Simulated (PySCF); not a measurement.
Gas-phase reaction: 2 AlH + 3 C₂H₆ → 2 Al(CH₃)₃ + 2 H

Method: PySCF energies plus ideal-gas RRHO corrections (1 bar). † marks an energy on the PBE0/def2-TZVP geometry and frequencies; other levels use their own. MP2 freezes the core. 6-31G* has spherical d functions here. Open shells (unrestricted): H (multiplicity 2); the rest are closed-shell singlets. Methyl groups turn as free rotors in Al(CH₃)₃. MP2 isn't extrapolated to the basis-set limit; its ΔH°(298 K) is 54.9 kJ in def2-SVP and 15.8 kJ in def2-TZVPP. The harmonic model lacks anharmonicity and excited electronic states, which grow with temperature; levels with a mode under 35 cm⁻¹ are left out. Internal rotation in C₂H₆ is treated as a harmonic vibration of one conformer, which makes the entropy rough.

```json
[
 {"level": "BLYP/def2-TZVP†", "ΔE electronic, kJ": "168", "ΔH°(298 K), kJ": "118", "ΔS°(298 K), J/K": "-133", "ΔG°(2500 K), kJ": "319"},
 {"level": "HF/6-31G*", "ΔE electronic, kJ": "148", "ΔH°(298 K), kJ": "93", "ΔS°(298 K), J/K": "-138", "ΔG°(2500 K), kJ": "307"},
 {"level": "HF/def2-TZVP†", "ΔE electronic, kJ": "111", "ΔH°(298 K), kJ": "61", "ΔS°(298 K), J/K": "-133", "ΔG°(2500 K), kJ": "261"},
 {"level": "MP2/def2-SVP†", "ΔE electronic, kJ": "105", "ΔH°(298 K), kJ": "55", "ΔS°(298 K), J/K": "-133", "ΔG°(2500 K), kJ": "256"},
 {"level": "MP2/def2-TZVPP†", "ΔE electronic, kJ": "66", "ΔH°(298 K), kJ": "16", "ΔS°(298 K), J/K": "-133", "ΔG°(2500 K), kJ": "217"},
 {"level": "PBE0/def2-TZVP", "ΔE electronic, kJ": "103", "ΔH°(298 K), kJ": "53", "ΔS°(298 K), J/K": "-133", "ΔG°(2500 K), kJ": "253"},
 {"level": "r2SCAN/def2-TZVP†", "ΔE electronic, kJ": "59", "ΔH°(298 K), kJ": "9", "ΔS°(298 K), J/K": "-133", "ΔG°(2500 K), kJ": "210"},
 {"level": "LDA/def2-TZVP†", "ΔE electronic, kJ": "92", "ΔH°(298 K), kJ": "42", "ΔS°(298 K), J/K": "-133", "ΔG°(2500 K), kJ": "243"},
 {"level": "ωB97M-V/def2-TZVP†", "ΔE electronic, kJ": "115", "ΔH°(298 K), kJ": "65", "ΔS°(298 K), J/K": "-133", "ΔG°(2500 K), kJ": "266"}
]
```
ΔH° is lowest at r2SCAN/def2-TZVP† and highest at BLYP/def2-TZVP†. No reference value is set beside these.
